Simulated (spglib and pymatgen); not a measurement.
## Sr3CdO4: one structure

```yaml
crystal:
  lattice:
    - [5.06238, 0.00000, 0.00000]
    - [0.00000, 5.06238, 0.00000]
    - [0.00000, 0.00000, 5.06238]
  atoms:
    - { symbol: Sr, position: [0.50000, 0.00000, 0.50000] }
    - { symbol: Sr, position: [0.00000, 0.50000, 0.50000] }
    - { symbol: Sr, position: [0.50000, 0.50000, 0.00000] }
    - { symbol: Cd, position: [0.00000, 0.00000, 0.00000] }
    - { symbol: O, position: [0.50000, 0.50000, 0.50000] }
    - { symbol: O, position: [0.50000, 0.00000, 0.00000] }
    - { symbol: O, position: [0.00000, 0.50000, 0.00000] }
    - { symbol: O, position: [0.00000, 0.00000, 0.50000] }
```

Give the reciprocal lattice vectors (with 2π) and the volume of the Brillouin zone.

rows in 1/Å:
```
1.2412  0.0000  0.0000
0.0000  1.2412  0.0000
0.0000  0.0000  1.2412
```

Zone volume 1.912 Å⁻³.

How many irreducible k-points remain of a Γ-centred 6×6×6 mesh, with time reversal?

20 of 216.

Coordinates from mp-981103 of the Materials Project (computed, not measured). Analysis: spglib and pymatgen, 0.01 Å.
